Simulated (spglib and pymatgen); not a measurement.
```yaml
crystal:
  lattice:
    - [3.26224, 0.00000, 0.00000]
    - [-1.63112, 2.82518, 0.00000]
    - [0.00000, 0.00000, 14.42791]
  atoms:
    - { symbol: Zr, position: [0.66667, 0.33333, 0.58908] }
    - { symbol: Zr, position: [0.33333, 0.66667, 0.41092] }
    - { symbol: Zr, position: [0.33333, 0.66667, 0.08908] }
    - { symbol: Zr, position: [0.66667, 0.33333, 0.91092] }
    - { symbol: Al, position: [0.66667, 0.33333, 0.25000] }
    - { symbol: Al, position: [0.33333, 0.66667, 0.75000] }
    - { symbol: N, position: [0.00000, 0.00000, 0.50000] }
    - { symbol: N, position: [0.00000, 0.00000, 0.00000] }
```

### Question
Give it as an XYZ file.

### Answer

```xyz
8
Lattice="3.2622 0.0000 0.0000 -1.6311 2.8252 0.0000 0.0000 0.0000 14.4279" Properties=species:S:1:pos:R:3 pbc="T T T"
Zr     1.6311     0.9417     8.4992
Zr     0.0000     1.8835     5.9287
Zr     0.0000     1.8835     1.2852
Zr     1.6311     0.9417    13.1427
Al     1.6311     0.9417     3.6070
Al     0.0000     1.8835    10.8209
N      0.0000     0.0000     7.2140
N      0.0000     0.0000     0.0000
```

Structure: Materials Project mp-4678, relaxed with DFT. (spglib and pymatgen; tolerance 0.01 Å.)
